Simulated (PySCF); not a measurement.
Gas-phase reaction: 3 NH2 + SiH + H3SiSiCl3 + 2 H = 3 SiH2ClNH2

Computed with PySCF (xtb for GFN2) and rigid-rotor harmonic-oscillator thermochemistry at 1 bar. † marks an energy on the PBE0/def2-TZVP geometry and frequencies; other levels use their own. CCSD(T) freezes the core. Open shells (unrestricted): NH2 (multiplicity 2), SiH (multiplicity 2, electronic degeneracy 4), H (multiplicity 2); the rest are closed-shell singlets. GFN2 has no spin-polarisation term. Spin-orbit splitting is ignored; it lowers the true energy and changes the entropy of SiH. H3SiSiCl3, SiH2ClNH2: computed as isolated molecules; such fragments, hydroxides, amides, oligomers or adducts are transient or little studied in the gas. CCSD(T) isn't extrapolated to the basis-set limit. The harmonic model lacks anharmonicity and excited electronic states, which grow with temperature; levels with a mode under 35 cm⁻¹ are left out. Internal rotation in H3SiSiCl3, SiH2ClNH2 is treated as a harmonic vibration of one conformer, which makes the entropy rough.

ΔH° and ΔS° at 298 K: CCSD(T)/def2-SVP† -1523 kJ, -506 J/K; GFN2-xTB -2080 kJ, -502 J/K; PBE/def2-TZVP† -1585 kJ, -506 J/K; PBE0/def2-TZVP -1588 kJ, -506 J/K.

**Question.** With the heat capacities included, give log10 K (1 bar) at 600, 800, 1200, 1400, 2000 K from CCSD(T)/def2-SVP†, GFN2-xTB, PBE/def2-TZVP†, PBE0/def2-TZVP.

**Answer.** 
```tsv
T (K)	CCSD(T)/def2-SVP†	GFN2-xTB	PBE/def2-TZVP†	PBE0/def2-TZVP
600	105.7	154.4	111.1	111.3
800	72.3	109.0	76.4	76.6
1200	39.0	63.6	41.7	41.8
1400	29.5	50.7	31.8	31.9
2000	12.5	27.5	14.1	14.2
```
